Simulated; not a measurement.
**A self-consistent single point of YN (Pnma, 8 atoms in the cell) with the unnamed code**

Level of theory: PBE (plane waves, PAW; the unnamed code).

Input:

Input for the unnamed code:
```yaml
# YN
crystal:
  lattice:
    - [9.556024, 0.000000, 0.000000]
    - [0.000000, 3.322247, 0.000000]
    - [0.000000, 0.000000, 3.924633]
  atoms:
    - { symbol: Y, position: [0.122100, 0.250000, 0.127700] }
    - { symbol: Y, position: [0.377900, 0.750000, 0.627700] }
    - { symbol: Y, position: [0.877900, 0.750000, 0.872300] }
    - { symbol: Y, position: [0.622100, 0.250000, 0.372300] }
    - { symbol: N, position: [0.849500, 0.250000, 0.502300] }
    - { symbol: N, position: [0.650500, 0.750000, 0.002300] }
    - { symbol: N, position: [0.150500, 0.750000, 0.497700] }
    - { symbol: N, position: [0.349500, 0.250000, 0.997700] }
basis:
  ecutwfc: 30.9 Ry
kpoints:
  mp_grid: { grid: [2, 5, 5] }
hamiltonian:
  xc: pbe
  pseudopotentials: { kind: paw }
scf:
  occupations: { method: methfessel_paxton, width: 0.0037 Ry }
output:
  forces: true
  eigenvalues: true
  stress: true
```

The program printed (abridged):

```
WARN dft: RAYON_NUM_THREADS=1 ignored (pool sized by the plan → 1); use --threads N
Pseudopotentials: kind: paw
Pseudopotential: Y, paw, valence charge 11
Pseudopotential: N, paw, valence charge 5
Crystal: 8 atoms, lattice volume = 124.597 Å³
Basis set: ecut = 420.4159175005146 eV, 2437 PW (Γ), exchange–correlation on 128×48×54 points (8 copies of the dense FFT grid, shifted against one another)
Bands: 40, of which v1, the nominal top of the filled ones, is band 32 counted from 1 (31 counted from 0)
Symmetry: 8 space group operations
Space group: Pnma (ITA 62), of the structure as read, at distance tolerance 5.0e-5 Å
k-points: 18 of 50
Initial density: superposition of atomic densities (neutral atoms: chi_scale 0, normalization atom), corrected by the library's trained network
Initial wavefunctions: pseudopotential atomic-orbital guess
Eigensolver: davidson
Functional: x = pbe(κ = 0.804, μ = 0.2195149727645171), c = pbe(β = 0.06672455060314922)
SCF iter   1: F=—  HF=-16937.561253 eV  |F-HF|=—  |Δ(HF+E_count)|=         —  Δρ=5.30e-3  dr2=3.27e-2  ethr=1.77e-3  ⟨swp⟩=5.8  Hψ=2902  notcnv=0
all-band conjugate gradients solve this SCF's bands
preconditioner: auto → Resta (q_TF=auto, 2.442 Å⁻¹)
SCF iter   2: F=—  HF=-16937.554102 eV  |F-HF|=—  |Δ(HF+E_count)|=   7.15e-3  S|Δr|=    0.00e0  Δρ=2.25e-3  dr2=4.61e-3  ethr=5.11e-5  ⟨swp⟩=2.2  Hψ=1094  notcnv=0  defer=1
SCF iter   3: F=—  HF=-16937.553645 eV  |F-HF|=—  |Δ(HF+E_count)|=   4.58e-4  S|Δr|=    0.00e0  Δρ=5.00e-4  dr2=2.70e-4  ethr=7.20e-6  ⟨swp⟩=2.1  Hψ=923  notcnv=0  defer=1
SCF iter   4: F=—  HF=-16937.553694 eV  |F-HF|=—  |Δ(HF+E_count)|=   4.90e-5  S|Δr|=    0.00e0  Δρ=1.20e-4  dr2=1.54e-5  ethr=4.22e-7  ⟨swp⟩=2.1  Hψ=909  notcnv=0  defer=1
SCF iter   5: F=—  HF=-16937.553891 eV  |F-HF|=—  |Δ(HF+E_count)|=   1.98e-4  S|Δr|=    0.00e0  Δρ=1.93e-5  dr2=3.87e-7  ethr=2.41e-8  ⟨swp⟩=2.9  Hψ=1259  notcnv=0  defer=1
SCF iter   6: F=-16937.553892 eV  HF=-16937.553892 eV  |F-HF|=7.58e-9  |Δ(HF+E_count)|=   2.82e-7  S|Δr|=    0.00e0  Δρ=3.57e-6  dr2=1.18e-8  ethr=1.56e-10  ⟨swp⟩=8.6  Hψ=2834  notcnv=0
SCF 1 converged in 6 iterations: F = -16937.553892 eV  dr2 = 1.18e-8
SCF converged after 6 iterations
Stability not checked (fill_not_monotonic)
Free energy (F): -16937.553892 eV
Harris-Foulkes:  -16937.553892 eV  (|F-HF|=7.58e-9)
Internal energy: -16937.553892 eV  (E = F + TS)
E sigma→0 (E₀):  -16937.553892 eV
Fermi energy:    11.645755 eV
Step filling:    the computed levels leave a gap of 1.1082 eV = 22.0 smearing widths
--- Per-component energies (eV) ---
  E_band       = -264.980072
  E_kinetic    = 1749.323199
  E_local      = -2690.012108  (includes V_loc(G=0)·N_el)
  E_nonlocal   = 384.038005
  E_hartree    = 845.431929
  E_xc         = -940.974432
  E_vxc        = -1111.551354  (∫ρ·V_xc dr)
  E_paw        = -11808.990214  (= ΣΔE_a)
  E_vpaw       = -287.641925  (= ΣTr[D̂ρ^β])
  E_aug_tail   = 0.000379  (compensation charges beyond the density's cutoff)
  E_ewald      = -4476.370650
  E_smearing   = 0.000000  (= −TS)
  E_closure    = -0.000000  (closes the sum)
  Σ components = -16937.553892   (vs F -16937.553892, Δ=0.00e0)
--- Forces (eV/Å), atoms counted from 1 ---
  atom   1  Y      2.19539102    -0.00000000     0.89819072
  atom   2  Y     -2.19539102    -0.00000000     0.89819072
  atom   3  Y     -2.19539102     0.00000000    -0.89819072
  atom   4  Y      2.19539102     0.00000000    -0.89819072
  atom   5  N      0.90333735     0.00000000    -0.64797308
  atom   6  N     -0.90333735     0.00000000    -0.64797308
  atom   7  N     -0.90333735    -0.00000000     0.64797308
  atom   8  N      0.90333735    -0.00000000     0.64797308
  max |Σ_I F_I| component: 2.22e-16 eV/Å
--- Stress (GPa, compression-positive) ---
        8.999934       0.000000       0.000000
        0.000000      21.622276       0.000000
        0.000000       0.000000     -24.461566
  P = ⅓ Tr σ = 2.0535 GPa (20.535 kbar)
  The stress holds the Pulay correction. Without it, at fixed plane waves, as pw.x and ABINIT print it: P = 1.7758 GPa
--- Band table (eV; the first three rows and the last of 18) ---
  k-point 0: bands = ["-30.1647", "-30.1056", "-29.9920", "-29.9314", "-10.9998", "-10.6657", "-10.2340", "-10.2013", "-10.1197", "-10.1106", "-10.0002", "-9.9546", "-9.8790", "-9.8087", "-9.7486", "-9.6920", "-1.3224", "-0.6955", "-0.6878", [...]
  k-point 1: bands = ["-30.1547", "-30.1068", "-29.9850", "-29.9360", "-10.9935", "-10.7529", "-10.2900", "-10.2658", "-10.0961", "-10.0909", "-10.0638", "-10.0013", "-9.8440", "-9.7949", "-9.7527", "-9.7004", "-1.0637", "-0.6036", "-0.5547", [...]
  k-point 2: bands = ["-30.1327", "-30.1144", "-29.9679", "-29.9492", "-10.9792", "-10.9040", "-10.3556", "-10.2930", "-10.2197", "-10.1532", "-10.0480", "-10.0137", "-9.7924", "-9.7624", "-9.7615", "-9.7254", "-0.5760", "-0.4216", "-0.3258", [...]
  k-point 17: bands = ["-30.0086", "-30.0086", "-29.9566", "-29.9566", "-10.8747", "-10.8747", "-10.8205", "-10.8205", "-10.2919", "-10.2919", "-10.0496", "-10.0496", "-9.9995", "-9.9995", "-9.9210", "-9.9210", "-0.5743", "-0.5743", "-0.5191", [...]
```

The run converged in 6 iterations.

The starting cell was generated: these elements placed on a structure prototype, without a prior relaxation; it need not be a known phase or ordering of this composition. Forces in this geometry exceed 1 eV/Å. The unnamed code's pressure includes its estimate of the finite-basis (Pulay) stress.
